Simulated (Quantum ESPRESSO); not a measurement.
Field gradients of CdTe from a PBE PAW density (pw.x of a modified build of Quantum ESPRESSO, JTH datasets) with the all-electron reconstruction of Petrilli and co-workers, 20 Ha, k-mesh 6×6×3 through Γ:

```xyz
4
Lattice="2.3605 -4.0362 0.0000 2.3605 4.0362 0.0000 0.0000 0.0000 7.6369" Properties=species:S:1:pos:R:3 pbc="T T T"
Cd     2.3605    -2.8130     7.6356
Cd     2.3605     2.8130     3.8172
Te     2.3605     2.5655     6.6836
Te     2.3605    -2.5655     2.8651
```
The geometry is a computed Materials Project entry, not a measured one. It is CdTe in Cmc2₁; whether this form has been observed was not checked. Stability against distortions was not tested.

Vzz is the sum of three terms, each taken along its main axis: the smooth valence density, the ions (nucleus and frozen core) with the augmentation charges of all other spheres, and the all-electron minus smooth density in the atom's own sphere. The split hangs on the datasets.  Cores are frozen. Cd, Te had no test against all-electron runs. Spin–orbit coupling is left out, a limit on Te.

```csv
site,smooth valence density,ions and other spheres,own sphere,Vzz (a.u.)
"Cd (atoms 1, 2)",-0.006,0.010,…,…
"Te (atoms 3, 4)",-0.005,0.006,…,…
```

Task: Some entries are withheld; supply them.

Result: 
- Cd (atoms 1, 2), own sphere: -0.169
- Cd (atoms 1, 2), Vzz (a.u.): -0.165
- Te (atoms 3, 4), own sphere: 0.159
- Te (atoms 3, 4), Vzz (a.u.): 0.161
